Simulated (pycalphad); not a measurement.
Computed with pycalphad from the COST 507 light-alloy database (1999), at 1 atm. No gas phase is included, though pure Ti would boil below 3850 K. The data set is of 1999 and partly superseded. Diffusion is slow at the low end, where real alloys seldom reach equilibrium.

How does the equilibrium phase assembly of W-0.1727Ti (wt.%) change on cooling from 3850 K to 550 K?


```csv
T (K),phases above,phases below
3684.5,liquid,bcc + liquid
3656.8,bcc + liquid,bcc
```
Changes were sought between steps of 75 K, so a narrower field can be missed.
